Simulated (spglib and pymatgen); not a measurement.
Space group Cmce (No. 64); a = 9.8143 Å, b = 7.6976 Å, c = 7.7500 Å, α = β = γ = 90.00°

```tsv
atom	site	symmetry	x	y	z
Fe	8f	m..	0.0000	0.1932	0.3122
Fe	8d	2..	0.2830	0.0000	0.0000
Si	16g	1	0.1267	0.4556	0.2729
Si	16g	1	0.1282	0.2266	0.0494
```

Task: Compute the powder pattern for Cu Kα radiation (λ = 1.54184 Å).

Result: Simulated powder pattern, Cu Kα, λ = 1.54184 Å (kinematic, ideal powder, no thermal factors, no anomalous dispersion; the 30 strongest lines at most, above 1 %, up to 2θ = 90°):

| 2θ (°) | I/Imax (%) | hkl |
|---|---|---|
| 27.32 | 7.8 | (112) |
| 29.37 | 84 | (202) |
| 29.50 | 84 | (220) |
| 31.72 | 19 | (221) |
| 37.84 | 32 | (312) |
| 45.37 | 19 | (421) |
| 46.31 | 21 | (313) |
| 46.48 | 22 | (331) |
| 46.89 | 18 | (004) |
| 47.23 | 22 | (040) |
| 48.76 | 27 | (041) |
| 49.33 | 19 | (511) |
| 49.39 | 38 | (114) |
| 49.97 | 100 | (422) |
| 51.01 | 9.3 | (332) |
| 51.02 | 23 | (133) |
| 52.42 | 8.9 | (241) |
| 52.91 | 11 | (024) |
| 53.14 | 7.1 | (042) |
| 53.68 | 9.7 | (512) |
| 56.37 | 7.6 | (224) |
| 56.60 | 9.4 | (242) |
| 57.03 | 7.8 | (423) |
| 68.75 | 6.2 | (044) |
| 70.56 | 7.2 | (533) |
| 77.87 | 6.9 | (800) |
| 79.82 | 7.6 | (515) |
| 80.20 | 7.9 | (551) |
| 84.83 | 6.8 | (406) |
| 86.64 | 7.9 | (714) |

Coordinates from mp-1714 of the Materials Project (computed, not measured). (spglib and pymatgen; tolerance 0.01 Å.)
